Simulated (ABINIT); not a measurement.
# Worked example: self-consistent single point of BiSb (P1, 2 atoms in the cell) in ABINIT

Level of theory: LDA (PW92), norm-conserving pseudopotentials (PseudoDojo nc-sr-04 LDA standard) (plane waves; ABINIT).

Input:

```
# BiSb, PseudoDojo nc-sr-04 LDA standard
pp_dirpath "./"
pseudos "Sb.upf, Bi.upf"
acell 3*1.0 Angstrom
rprim
         2.2262950000    1.2853520000    3.9751500000
        -2.2262950000    1.2853520000    3.9751500000
         0.0000000000   -2.5707040000    3.9751500000
natom 2
ntypat 2
znucl 51 83
typat 1 2
xcart
        -0.1103040121    0.0001028282    9.2433646181
         0.1103040121   -0.0001028282    2.6819303511
      Angstrom
ecut 42
ixc 7
occopt 7
tsmear 0.272 eV
nband 21
kptopt 1
ngkpt 6 6 6
nshiftk 1
shiftk 0 0 0
nstep 100
tolvrs 1.0e-11
prtwf 0
prtden 0
enunit 1
```

Output (repeated stretches shortened):

```
 Symmetries : space group P1 (#  1); Bravais aP (primitive triclinic)

 -outvars: echo values of preprocessed input variables --------
            acell      1.8897261329E+00  1.8897261329E+00  1.8897261329E+00 Bohr
             ecut      4.20000000E+01 Hartree
           enunit           1
              ixc           7
         kptrlatt        6    0    0      0    6    0      0    0    6
          kptrlen      5.04850536E+01
            natom           2
            nband          21
            ngfft          54      54      54
             nkpt         112
            nstep         100
             nsym           1
           ntypat           2
           occopt           7
            rprim      2.2262950000E+00  1.2853520000E+00  3.9751500000E+00
                      -2.2262950000E+00  1.2853520000E+00  3.9751500000E+00
                       0.0000000000E+00 -2.5707040000E+00  3.9751500000E+00
          spgroup           1
           tolvrs      1.00000000E-11
           tsmear      9.99581651E-03 Hartree
            typat      1  2
             xred      7.5033600000E-01  7.9988200002E-01  7.7506899999E-01
                       2.4965100000E-01  2.0010499999E-01  2.2491800001E-01
            znucl       51.00000   83.00000

== DATASET  1 ==================================================================

 Exchange-correlation functional for the present dataset will be:
  LDA: Perdew-Wang 92 LSD fit to Ceperley-Alder data - ixc=7
 Citation for XC functional:
  J.P.Perdew and Y.Wang, PRB 45, 13244 (1992)

 Real(R)+Recip(G) space primitive vectors, cartesian coordinates (Bohr,Bohr^-1):
 R(1)=  4.2070878  2.4289633  7.5119448  G(1)=  0.1188471  0.0686164  0.0443738
 R(2)= -4.2070878  2.4289633  7.5119448  G(2)= -0.1188471  0.0686164  0.0443738
 R(3)=  0.0000000 -4.8579265  7.5119448  G(3)=  0.0000000 -0.1372328  0.0443738
 Unit cell volume ucvol=  4.6058116E+02 bohr^3
 Angles (23,13,12)=  5.61052291E+01  5.61052291E+01  5.61052296E+01 degrees

 getcut: wavevector=  0.0000  0.0000  0.0000  ngfft=  54  54  54
         ecut(hartree)=     42.000   => boxcut(ratio)=   2.06911

12 -1012 2 -1 1418                            pspcod,pspxc,lmax,lloc,mmax
     nproj     2     2     2     0

12 -1012 3 -1 1456                            pspcod,pspxc,lmax,lloc,mmax
     nproj     2     2     2     2

   2.07291110E+03                                ecore*ucvol(ha*bohr**3)

_setup2: Arith. and geom. avg. npw (full set) are    5988.106    5988.098

--- !BeginCycle
solver: {iscf: 7, nstep: 100, nline: 4, wfoptalg: 0, }
tolerances: {tolvrs: 1.00E-11, }
...

     iter   Etot(hartree)      deltaE(h)  residm     vres2
 ETOT  1  -171.94007934165    -1.719E+02 9.257E-01 1.621E+01
 ETOT  2  -172.36968724507    -4.296E-01 3.995E-02 1.823E+01
 ETOT  3  -172.37169125105    -2.004E-03 6.018E-03 3.390E+00
 ETOT  4  -172.37210982933    -4.186E-04 4.074E-03 6.498E-02
 ETOT  5  -172.37211783186    -8.003E-06 6.172E-03 1.429E-03
 ETOT  6  -172.37211796901    -1.371E-07 1.229E-03 1.222E-04
   [... 2 lines left out ...]
 ETOT  9  -172.37211798057    -2.399E-11 9.724E-04 6.019E-08
 ETOT 10  -172.37211798058    -4.093E-12 9.653E-04 1.626E-09
 ETOT 11  -172.37211798058    -1.364E-12 4.711E-04 3.207E-10
 ETOT 12  -172.37211798058     4.832E-13 4.426E-04 2.064E-11
 ETOT 13  -172.37211798058     5.684E-13 2.698E-04 4.333E-13

 At SCF step   13       vres2   =  4.33E-13 < tolvrs=  1.00E-11 =>converged.

 Cartesian components of stress tensor (hartree/bohr^3)
  sigma(1 1)= -2.48690289E-05  sigma(3 2)=  2.06110295E-05
  sigma(2 2)=  2.30205972E-06  sigma(3 1)=  1.29633368E-04
  sigma(3 3)=  3.89722378E-06  sigma(2 1)= -8.66506407E-05

 ----iterations are completed or convergence reached----

 reduced coordinates (array xred) for    2 atoms
       0.750336000003      0.799882000016      0.775068999994
       0.249651000002      0.200104999988      0.224918000010
 cartesian forces (eV/Angstrom) at end:
    1      1.01859238256507     0.21008752888919    -1.08581996447888
    2     -1.01859238256507    -0.21008752888919     1.08581996447888
 frms,max,avg= 8.6807684E-01 1.0858200E+00  -6.805E-08 -1.382E-08 -9.558E-08 e/A
 length scales=  1.889726132886  1.889726132886  1.889726132886 bohr
              =  1.000000000000  1.000000000000  1.000000000000 angstroms
 Fermi (or HOMO) energy (eV) =   5.13069   Average Vxc (eV)= -10.00269
 Eigenvalues (   eV  ) for nkpt= 112  k points:
 kpt#   1, nband= 21, wtk=  0.00463, kpt=  0.0000  0.0000  0.0000 (reduced coord)
 -23.78296  -23.76416  -23.74580  -23.72691  -23.71962  -17.76336  -17.74504  -17.72729
 -17.71612  -17.71361   -7.90194   -1.09626    3.18994    3.67768    3.99476    6.54278
   7.14402    8.33605   10.70941   11.26862   11.44208
 prteigrs : prtvol=0 or 1, do not print more k-points.

--- !EnergyTerms
comment             : Components of total free energy in Hartree
kinetic             :  9.21122073895047E+01
hartree             :  4.18668174900548E+01
xc                  : -4.34913521170322E+01
Ewald energy        : -1.02489254495392E+02
psp_core            :  4.50064242214835E+00
local_psp           : -1.30660175747794E+02
non_local_psp       : -3.42107276580056E+01
internal            : -1.72371842716517E+02
'-kT*entropy'       : -2.75264058514606E-04
total_energy        : -1.72372117980575E+02
total_energy_eV     : -4.69048386913064E+03
band_energy         : -1.53873858116471E+01
...

-Cartesian components of stress tensor (GPa)         [Pressure=  1.8309E-01 GPa]
- sigma(1 1)= -7.31671969E-01  sigma(3 2)=  6.06397321E-01
- sigma(2 2)=  6.77289239E-02  sigma(3 1)=  3.81394472E+00
- sigma(3 3)=  1.14660263E-01  sigma(2 1)= -2.54934943E+00

 Calculation completed.
```

The run converged in 13 iterations.

The starting cell comes from a database of computed structures (which also holds hypothetical and non-ambient phases and stackings), without a prior relaxation at this level. Its atoms were displaced at random from the sites of space group no. 160. Forces in this geometry exceed 1 eV/Å. The run gives no clean gap (levels at the Fermi energy touch, overlap or are partly filled at this smearing), which alone does not show that the compound is a metal.

Cost on one core of a shared machine: roughly 8 min.
